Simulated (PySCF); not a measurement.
C₂H₈O₂Si (SMILES CCO[SiH2]O), singlet, geometry from GFN2-xTB, atoms displaced at random by about 0.03 Å a coordinate; TPSS/6-31G, gradient (PySCF).

The PySCF input:
```python
from pyscf import gto, scf, dft

mol = gto.Mole()
mol.atom = '''
    Si    1.051056    0.125243    0.790717
    O     2.116235    0.128039   -0.476107
    O    -0.496155   -0.254819    0.396969
    C    -1.278924    0.434943   -0.505836
    C    -2.465615   -0.509096   -0.860893
    H     1.303776    1.474963    1.295242
    H     1.284432   -1.019415    1.803880
    H     2.245124   -0.652823   -1.052640
    H    -0.743189    0.637759   -1.442678
    H    -1.663464    1.347000   -0.111925
    H    -3.208439   -0.032656   -1.590383
    H    -2.164981   -1.415898   -1.250398
    H    -2.981934   -0.699868    0.058456
'''
mol.basis = '6-31g'
mol.charge = 0
mol.spin = 0
mol.verbose = 4
mol.build()

mf = dft.RKS(mol)
mf.xc = 'tpss'
mf.grids.level = 5
mf.kernel()
g = mf.nuc_grad_method()
g.grid_response = True
grad = g.kernel()
```

It wrote (shortened):

```
PySCF version 2.14.0

[INPUT] verbose = 4
[INPUT] num. atoms = 13
[INPUT] num. electrons = 50
[INPUT] charge = 0
[INPUT] spin (= nelec alpha-beta = 2S) = 0
[INPUT] symmetry False subgroup None
[INPUT] Mole.unit = angstrom
[INPUT] Symbol           X                Y                Z      unit          X                Y                Z       unit  Magmom
[...]
nuclear repulsion = 246.787983439226
number of shells = 43
number of NR pGTOs = 166
number of NR cGTOs = 65
basis = 6-31g
ecp = {}

******** <class 'pyscf.dft.rks.RKS'> ********
method = RKS
initial guess = minao
damping factor = 0
level_shift factor = 0
DIIS = <class 'pyscf.scf.diis.CDIIS'>
diis_start_cycle = 1
diis_space = 8
diis_damp = 0
SCF conv_tol = 1e-09
SCF conv_tol_grad = None
SCF max_cycles = 50
direct_scf = True
direct_scf_tol = 1e-13
XC library pyscf.dft.libxc version 7.1.2
    S. Lehtola, C. Steigemann, M. J. T. Oliveira, and M. A. L. Marques,  SoftwareX 7, 1–5 (2018)
XC functionals = tpss
    J. Tao, J. P. Perdew, V. N. Staroverov, and G. E. Scuseria,  Phys. Rev. Lett. 91, 146401 (2003)
    J. P. Perdew, J. Tao, V. N. Staroverov, and G. E. Scuseria,  J. Chem. Phys. 120, 6898 (2004)
    J. Tao, J. P. Perdew, V. N. Staroverov, and G. E. Scuseria,  Phys. Rev. Lett. 91, 146401 (2003)
    J. P. Perdew, J. Tao, V. N. Staroverov, and G. E. Scuseria,  J. Chem. Phys. 120, 6898 (2004)
radial grids:
    Treutler-Ahlrichs [JCP 102, 346 (1995); DOI:10.1063/1.469408] (M4) radial grids

becke partition: Becke, JCP 88, 2547 (1988); DOI:10.1063/1.454033
pruning grids: <function nwchem_prune>
grids dens level: 5
symmetrized grids: False
atomic radii adjust function: <function treutler_atomic_radii_adjust>
small_rho_cutoff = 0
Set gradient conv threshold to 3.16228e-05
Initial guess from minao.
tot grids = 403784
init E= -521.268803298766
[...]
cycle= 1 E= -520.699456918273  delta_E= 0.569  |g|= 1.07  |ddm|= 3.16
[...]
cycle= 2 E= -519.921480517568  delta_E= 0.778  |g|= 2.18  |ddm|= 3.31
[...]
cycle= 3 E= -520.924845501792  delta_E=   -1  |g|= 0.145  |ddm|= 2.62
[...]
cycle= 4 E= -520.929034497492  delta_E= -0.00419  |g|= 0.0863  |ddm|= 0.266
[...]
cycle= 5 E= -520.930944601696  delta_E= -0.00191  |g|= 0.0119  |ddm|= 0.086
[...]
cycle= 6 E= -520.930987798897  delta_E= -4.32e-05  |g|= 0.00576  |ddm|= 0.0219
[...]
cycle= 7 E= -520.930994418522  delta_E= -6.62e-06  |g|= 0.00133  |ddm|= 0.00625
[...]
cycle= 8 E= -520.930994803047  delta_E= -3.85e-07  |g|= 0.00028  |ddm|= 0.00159
[...]
cycle= 9 E= -520.93099482205  delta_E= -1.9e-08  |g|= 8.05e-05  |ddm|= 0.000358
[...]
cycle= 10 E= -520.930994823836  delta_E= -1.79e-09  |g|= 1.49e-05  |ddm|= 0.000112
[...]
cycle= 11 E= -520.9309948239  delta_E= -6.39e-11  |g|= 2.75e-06  |ddm|= 2.65e-05
[...]
Extra cycle  E= -520.930994823899  delta_E= 2.27e-13  |g|= 3.68e-06  |ddm|= 8.67e-06
converged SCF energy = -520.930994823899

******** <class 'pyscf.grad.rks.Gradients'> for <class 'pyscf.dft.rks.RKS'> ********
unit = Eh/Bohr
grid_response = True
--------------- RKS gradients ---------------
         x                y                z
0 Si    -0.0299183472     0.0161169245    -0.0623021848
1 O    -0.0258228039     0.0069232380     0.0388684034
2 O     0.0153874400     0.0245495821    -0.0189493253
3 C     0.0427815249     0.0144444190     0.0586676008
4 C     0.0259213211    -0.0615715233     0.0020595252
5 H     0.0032598468    -0.0112670700    -0.0070729220
6 H    -0.0024548860    -0.0130633548     0.0075893190
7 H    -0.0035971068    -0.0021546797     0.0009746095
8 H    -0.0049884288    -0.0056263168     0.0008008845
9 H     0.0058797452    -0.0215016825    -0.0103157705
10 H    -0.0181856895     0.0074438240    -0.0160583635
11 H    -0.0205484837     0.0412649689     0.0201728886
12 H     0.0122858679     0.0044416706    -0.0144346650
----------------------------------------------
```
